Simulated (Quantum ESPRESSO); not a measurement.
One base run on HfN (Fm-3m, 2 atoms in the cell) and variants with one or two settings moved

```xyz
2
Lattice="-2.2331 0.0000 2.2331 0.0000 2.2331 2.2331 -2.2331 2.2331 0.0000" Properties=species:S:1:pos:R:3 pbc="T T T"
Hf     0.0000     0.0000     0.0000
N     -2.2331     2.2331     2.2331
```

Base run A: PBEsol, PseudoDojo standard norm-conserving (PBESOL) pseudopotentials in Quantum ESPRESSO, self-consistent single point.

Its settings: ecutwfc = 85 Ry; occupations = smearing; smearing = methfessel-paxton; degauss = 0.0036749 Ry; potentials = {Hf: Hf.upf, N: N.upf}; K_POINTS = automatic 9 9 9 1 1 1; conv_thr = 1e-11 Ry.

The starting cell comes from a database of computed structures (which also holds hypothetical and non-ambient phases and stackings), without a prior relaxation at this level. Its lattice was rescaled by a random factor within 2.5 % of one. In the base run, with a pressure of about 6 GPa the cell is away from its equilibrium volume at this level.

ΔF is the free energy per atom less that of run A. A dash stands where there is no value to compare (another energy zero or no entropy term, no result, no spin, no clean gap, or a mesh too coarse for one). Absolute energies have different zeros for different potentials, functionals, Hubbard and dispersion terms and are not compared across them.

Runs:
- B: conv_thr: 1e-11 Ry → 7.3e-07 Ry
- C: lattice scaled by 1.015
- D: nbnd: default → 17
- E: K_POINTS: automatic 9 9 9 1 1 1 → automatic 14 14 14 1 1 1
- F: degauss: 0.0036749 Ry → 0.0018375 Ry
- G: HUBBARD: default → ortho-atomic; U Hf-5d 8 eV [PBEsol+U]
- H: conv_thr: 1e-11 Ry → 1e-05 Ry

```tsv
run	ΔF (meV/atom)	pressure (GPa)	k-points
A	0.00	6.21	85
B	0.00	6.17	85
C	1.30	-6.54	85
D	0.00	6.21	85
E	-2.3	6.20	280
F	-0.04	6.21	85
G	–	18.95	85
H	0.01	6.23	85
```

Run G against A: The pressure goes from 6.21 to 18.95 GPa.

Run C against A: The free energy rises by 1.3 meV/atom and the pressure goes from 6.21 to -6.54 GPa.
